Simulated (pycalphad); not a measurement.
Source of the numbers: pycalphad with the COST 507 light-alloy database (1999); pressure 1 atm. The database dates from 1999; later assessments differ in places, in temperatures and in the compounds included. Kinetics are ignored, which matters at the lower temperatures.

# Al-22.1Zr (at.%): equilibrium cooling sequence

```json
[
 {"T (°C)": "1614.3", "phases above": "liquid", "phases below": "AL3ZR + liquid"},
 {"T (°C)": "660.7", "phases above": "AL3ZR + liquid", "phases below": "AL3ZR + fcc"}
]
```

Changes were sought between steps of 75 K, so a narrower field can be missed.

Database names, with the compositions (at.%) that they take in these runs: AL3ZR: Al 75 Zr 25.
